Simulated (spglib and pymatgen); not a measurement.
Space group I4/mmm (No. 139); a = b = 4.562 Å, c = 15.808 Å, α = β = γ = 90.00°

```csv
atom,site,symmetry,x,y,z
Ca,4c,mmm.,0.0000,0.5000,0.0000
Ca,4e,4mm,0.0000,0.0000,0.3208
As,4e,4mm,0.0000,0.0000,0.1343
```

In the conventional cell, repeated periodically, the Ca atom at (0.0000, 0.0000, 0.3208) of the first cell is removed; no atom relaxes.

Question: What space group results, and how do the sites split?

Answer: Tetragonal, point group 4mm (order 8, from 16), Pearson symbol tP11. Sites in one of the equivalent settings:

Space group P4mm (No. 99); a = 4.562 Å, b = 4.562 Å, c = 15.808 Å, α = 90.00°, β = 90.00°, γ = 90.00°

```json
[
 {"atom": "Ca", "site": "2c", "symmetry": "2mm.", "x": "0.0000", "y": "0.5000", "z": "0.0000"},
 {"atom": "Ca", "site": "1b", "symmetry": "4mm", "x": "0.5000", "y": "0.5000", "z": "0.1792"},
 {"atom": "As", "site": "1a", "symmetry": "4mm", "x": "0.0000", "y": "0.0000", "z": "0.1343"},
 {"atom": "As", "site": "1b", "symmetry": "4mm", "x": "0.5000", "y": "0.5000", "z": "0.3657"},
 {"atom": "Ca", "site": "2c", "symmetry": "2mm.", "x": "0.0000", "y": "0.5000", "z": "0.5000"},
 {"atom": "Ca", "site": "1b", "symmetry": "4mm", "x": "0.5000", "y": "0.5000", "z": "0.8208"},
 {"atom": "Ca", "site": "1a", "symmetry": "4mm", "x": "0.0000", "y": "0.0000", "z": "0.6792"},
 {"atom": "As", "site": "1b", "symmetry": "4mm", "x": "0.5000", "y": "0.5000", "z": "0.6343"},
 {"atom": "As", "site": "1a", "symmetry": "4mm", "x": "0.0000", "y": "0.0000", "z": "0.8657"}
]
```

Structure: Materials Project mp-10106, relaxed with DFT. By spglib and pymatgen, symprec 0.01 Å.
